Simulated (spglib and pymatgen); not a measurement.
A powder of Li₅Ni₉P₇ is hexagonal.

Simulated powder pattern, Co Kα, λ = 1.79026 Å (kinematic, ideal powder, no thermal factors, no anomalous dispersion; the 18 strongest lines at most, above 1 %, up to 2θ = 90°):

```csv
2θ (°),I/Imax (%)
13.28,7.9
23.10,70
26.74,41
28.68,15
31.73,28
35.62,14
37.15,13
46.36,100
55.09,10
56.19,7.9
58.01,61
59.40,29
60.52,23
63.28,38
63.98,26
64.60,7.9
68.32,11
89.93,15
```

Q: What lattice and cell parameters give these lines?

A: Centring P, a = b = 8.940 Å, c = 3.614 Å, α = β = 90.00°, γ = 120.00°. Lines: 13.28° (1 0 -1 0), 23.10° (1 1 -2 0), 26.74° (2 0 -2 0), 28.68° (0001), 31.73° (1 0 -1 1), 35.62° (1 2 -3 0)+(2 1 -3 0), 37.15° (1 1 -2 1), 46.36° (1 2 -3 1)+(2 1 -3 1), 55.09° (4 0 -4 0), 56.19° (2 2 -4 1), 58.01° (3 1 -4 1)+(1 3 -4 1), 59.40° (0002), 60.52° (2 3 -5 0)+(3 2 -5 0), 63.28° (4 0 -4 1), 63.98° (4 1 -5 0)+(1 4 -5 0), 64.60° (1 1 -2 2), 68.32° (3 2 -5 1)+(2 3 -5 1), 89.93° (2 3 -5 2)+(3 2 -5 2). The structure behind the pattern has space group P-6 (No. 174); the lines alone need not fix it.

The structure is the DFT-relaxed one (GGA, GGA+U or r2SCAN) of Materials Project entry mp-1211138. Analysis: spglib and pymatgen, 0.01 Å.
